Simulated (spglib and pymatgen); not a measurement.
Given:

```yaml
crystal:
  lattice:
    - [0.00000, 4.10333, 4.10333]
    - [4.10333, 0.00000, 4.10333]
    - [4.10333, 4.10333, 0.00000]
  atoms:
    - { symbol: Ba, position: [0.75000, 0.75000, 0.75000] }
    - { symbol: Ba, position: [0.25000, 0.25000, 0.25000] }
    - { symbol: Ni, position: [0.00000, 0.00000, 0.00000] }
    - { symbol: W, position: [0.50000, 0.50000, 0.50000] }
    - { symbol: O, position: [0.26066, 0.26066, 0.73934] }
    - { symbol: O, position: [0.73934, 0.73934, 0.26066] }
    - { symbol: O, position: [0.73934, 0.26066, 0.73934] }
    - { symbol: O, position: [0.26066, 0.73934, 0.26066] }
    - { symbol: O, position: [0.73934, 0.26066, 0.26066] }
    - { symbol: O, position: [0.26066, 0.73934, 0.73934] }
```

Problem. What is the symmetry of this crystal? Give space group, standard cell and sites.

Solution. Cubic, point group m-3m, Pearson symbol cF40; the primitive cell holds 10 atoms. Sites, in one of the equivalent choices of origin:

Space group Fm-3m (No. 225); a = b = c = 8.2067 Å, α = β = γ = 90.00°

```tsv
atom	site	symmetry	x	y	z
Ba	8c	-43m	0.2500	0.2500	0.2500
Ni	4a	m-3m	0.0000	0.0000	0.0000
W	4b	m-3m	0.5000	0.5000	0.5000
O	24e	4m.m	0.0000	0.0000	0.2607
```

Structure: Materials Project mp-504723, relaxed with DFT. By spglib and pymatgen, symprec 0.01 Å.
